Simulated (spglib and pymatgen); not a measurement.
**SrOsO3 structure problem**

Data:

```cif
data_O12Os4Sr4
_chemical_formula_sum 'Sr4 Os4 O12'
_space_group_name_H-M_alt 'P 1'
_space_group_IT_number 1
_cell_length_a 5.58568
_cell_length_b 7.97010
_cell_length_c 5.65172
_cell_angle_alpha 90.000
_cell_angle_beta 90.000
_cell_angle_gamma 90.000
loop_
_space_group_symop_operation_xyz
  'x, y, z'
loop_
_atom_site_label
_atom_site_type_symbol
_atom_site_fract_x
_atom_site_fract_y
_atom_site_fract_z
_atom_site_occupancy
Sr1 Sr 0.97559 0.75000 0.50335 1
Sr2 Sr 0.02441 0.25000 0.49665 1
Sr3 Sr 0.52441 0.25000 0.00335 1
Sr4 Sr 0.47559 0.75000 0.99665 1
Os1 Os 0.50000 0.00000 0.50000 1
Os2 Os 0.00000 0.00000 0.00000 1
Os3 Os 0.00000 0.50000 0.00000 1
Os4 Os 0.50000 0.50000 0.50000 1
O1 O 0.50584 0.75000 0.43051 1
O2 O 0.49416 0.25000 0.56949 1
O3 O 0.99416 0.25000 0.93051 1
O4 O 0.00584 0.75000 0.06949 1
O5 O 0.21610 0.96548 0.71696 1
O6 O 0.78390 0.03452 0.28304 1
O7 O 0.28390 0.03452 0.21696 1
O8 O 0.71610 0.96548 0.78304 1
O9 O 0.71610 0.53452 0.78304 1
O10 O 0.28390 0.46548 0.21696 1
O11 O 0.78390 0.46548 0.28304 1
O12 O 0.21610 0.53452 0.71696 1
```

Question: Find the space group, the conventional cell and the occupied Wyckoff positions.

Answer: Orthorhombic, point group mmm, Pearson symbol oP20; the primitive cell holds 20 atoms. Sites, in one of the equivalent choices of origin:

Space group Pnma (No. 62); a = 5.586 Å, b = 7.970 Å, c = 5.652 Å, α = 90.00°, β = 90.00°, γ = 90.00°

| atom | site | symmetry | x | y | z |
|---|---|---|---|---|---|
| Sr | 4c | .m. | 0.0244 | 0.2500 | 0.4967 |
| Os | 4a | -1 | 0.0000 | 0.0000 | 0.0000 |
| O | 4c | .m. | 0.0058 | 0.7500 | 0.0695 |
| O | 8d | 1 | 0.2839 | 0.0345 | 0.2170 |

Structure: Materials Project mp-1105153, relaxed with DFT. Worked out with spglib and pymatgen to 0.01 Å.
